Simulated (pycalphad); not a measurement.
CALPHAD calculation (pycalphad, COST 507 light-alloy database (1999)), 1 atm. The data set is of 1999 and partly superseded. Diffusion is slow at the low end, where real alloys seldom reach equilibrium.

Question: How does the equilibrium phase assembly of Cu-95.9Ni (wt.%) change on cooling from 1677 °C to 227 °C?

Answer: 
```csv
T (°C),phases above,phases below
1443.8,LIQUID,FCC_A1 + LIQUID
1440.6,FCC_A1 + LIQUID,FCC_A1
```
Changes were sought between steps of 50 K, so a narrower field can be missed.

FCC_A1 is fcc.
